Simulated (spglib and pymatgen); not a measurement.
# Yb structure problem

The cell below is in an arbitrary setting: basis, origin, orientation and order of atoms are not standard.

```
CELL_PARAMETERS angstrom
     -2.54011     3.93191    -5.79649
     -4.30791     0.51845    -6.05677
     -9.04108    -1.80754    -0.43847
ATOMIC_POSITIONS crystal
  Yb 0.80927 0.60039 0.44850
  Yb 0.64261 0.18372 0.53183
  Yb 0.80927 0.10039 0.94850
  Yb 0.64261 0.68372 0.03183
```

Problem. What is the symmetry of this crystal? Give space group, standard cell and sites.

Solution. Hexagonal, point group 6/mmm, Pearson symbol hP2, hcp (Mg type) structure; the primitive cell holds 2 atoms. Sites, in one of the equivalent choices of origin:

Space group P6₃/mmc (No. 194); a = b = 3.853 Å, c = 6.377 Å, α = β = 90.00°, γ = 120.00°

```tsv
atom	site	symmetry	x	y	z
Yb	2c	-6m2	0.3333	0.6667	0.2500
```

Structure: Materials Project mp-141, relaxed with DFT. By spglib and pymatgen, symprec 0.01 Å.
